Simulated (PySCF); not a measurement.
Gas-phase reaction: 2 AlCl₂ + AlH₂Cl ⇌ 2 AlHCl₂ + AlCl

Computed with PySCF and rigid-rotor harmonic-oscillator thermochemistry at 1 bar. † marks an energy on the PBE0/def2-TZVP geometry and frequencies; other levels use their own. Open shells (unrestricted): AlCl₂ (multiplicity 2); the rest are closed-shell singlets. B3LYP is the form with VWN-RPA correlation. AlH₂Cl, AlHCl₂: computed as isolated molecules; such fragments, hydroxides, amides, oligomers or adducts are transient or little studied in the gas. The harmonic model lacks anharmonicity and excited electronic states, which grow with temperature; levels with a mode under 35 cm⁻¹ are left out.

ΔH° and ΔS° at 298 K: B3LYP/def2-TZVP† -191 kJ, -28 J/K; HF/def2-TZVP† -134 kJ, -28 J/K; PBE/def2-SVP -181 kJ, -28 J/K; PBE/def2-TZVP† -176 kJ, -28 J/K.

Q: With the heat capacities included, give log10 K (1 bar) at 800, 1400, 1600, 1800, 2000 K from B3LYP/def2-TZVP†, HF/def2-TZVP†, PBE/def2-SVP, PBE/def2-TZVP†.

A: 
```
T (K)  B3LYP/def2-TZVP†  HF/def2-TZVP†  PBE/def2-SVP  PBE/def2-TZVP†
-----  ----------------  -------------  ------------  --------------
800                11.1            7.4          10.4            10.1
1400                5.8            3.7           5.4             5.2
1600                4.9            3.1           4.6             4.4
1800                4.3            2.6           4.0             3.8
2000                3.7            2.2           3.4             3.3
```
